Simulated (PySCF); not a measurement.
Gas-phase reaction: 4 B(OH)3 + B2H6 → 6 H2O + 2 B3O3H3

Energies from PySCF (xtb for GFN2), thermal terms from the rigid-rotor harmonic-oscillator model, ideal gas at 1 bar. † marks an energy on the PBE0/def2-TZVP geometry and frequencies; other levels use their own. CCSD(T) freezes the core. 6-31G* has spherical d functions here. All species are closed-shell singlets. B3LYP is the form with VWN-RPA correlation. CCSD(T) isn't extrapolated to the basis-set limit; its ΔH°(298 K) is 264.4 kJ in def2-SVP and 210.8 kJ in def2-TZVPP. The harmonic model lacks anharmonicity and excited electronic states, which grow with temperature; levels with a mode under 35 cm⁻¹ are left out. Internal rotation in B(OH)3 is treated as a harmonic vibration of one conformer, which makes the entropy rough.

```csv
level,"ΔE electronic, kJ","ΔH°(298 K), kJ","ΔS°(298 K), J/K","ΔG°(800 K), kJ"
B3LYP/6-31G*,258,226,393,-86
CCSD(T)/def2-SVP†,297,264,393,-48
GFN2-xTB,79,53,386,-254
M06-2X/def2-TZVP†,274,241,393,-71
PBE0/def2-QZVP†,270,238,393,-75
```
ΔH° is lowest at GFN2-xTB and highest at CCSD(T)/def2-SVP†. No reference value is set beside these.
